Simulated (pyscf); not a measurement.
PySCF, gas phase, ωB97X-D3(BJ)/def2-SVP geometries. Correlated levels are frozen-core, on RHF or UHF. ΔMP2 is the change of the MP2 total energy from the triple- to the quadruple-zeta basis.

SMILES: CNC
```xyz
10

C      0.1412     0.0590    -0.6388
N     -0.5751    -0.7505     0.3256
C     -0.7878    -0.0849     1.5946
H     -0.3289     1.0464    -0.8471
H      0.2338    -0.4828    -1.5933
H      1.1635     0.2568    -0.2733
H     -1.4660    -1.0486    -0.0642
H      0.1833     0.1048     2.0833
H     -1.3117     0.8942     1.5160
H     -1.3724    -0.7316     2.2679
```

List the bond dissociation enthalpies at 298 K of H₃C–NH–CH₃ from CCSD(T)/def2-TZVPP + ΔMP2(QZVPP), from the weakest bond up.

C–N to CH₃• + H₃C–NH•: 80.5 kcal/mol; C–H to •H₂C–NH–CH₃ + H•: 92.4 kcal/mol; H–N to H₃C–N•–CH₃ + H•: 93.8 kcal/mol. Ring and multiple bonds, and those that leave no two simple radicals, are not listed. H₃C–NH–CH₃ lies 7.8 kcal/mol over its isomer H₃C–CH₂–NH₂, and others may lie lower still (electronic energy, ωB97M-D3(BJ)). H₃C–NH• lies 7.3 kcal/mol over its isomer •H₂C–NH₂, and others may lie lower still (electronic energy, ωB97M-D3(BJ)). The CCSD(T) − MP2 part came from the unnamed code, without density fitting, on the same reference.
